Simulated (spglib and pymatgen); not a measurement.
Er₃CuSiS₇: a form to analyse

Er₃CuSiS₇: hexagonal, a = 9.7689 Å, b = 9.7689 Å, c = 5.6796 Å, α = 90.00°, β = 90.00°, γ = 120.00°.

Q: Compute d for (310) and (-1 1 3) and their interplanar angle.

A: d(310) = 2.346 Å, d(-1 1 3) = 1.848 Å, angle between normals 93.5°; both lie in the zone [3 -9 4].

Q: Compute d for (-1 2 -1) and (201) and their interplanar angle.

A: d(-1 2 -1) = 3.703 Å, d(201) = 3.393 Å, angle between normals 112.9°; both lie in the zone [2 -1 -4].

Q: Compute d for (-1 2 2) and (-1 3 2) and their interplanar angle.

A: d(-1 2 2) = 2.455 Å, d(-1 3 2) = 2.123 Å, angle between normals 13.1°; both lie in the zone [-2 0 -1].

Structure: Materials Project mp-558980, relaxed with DFT. Analysis: spglib and pymatgen, 0.01 Å.
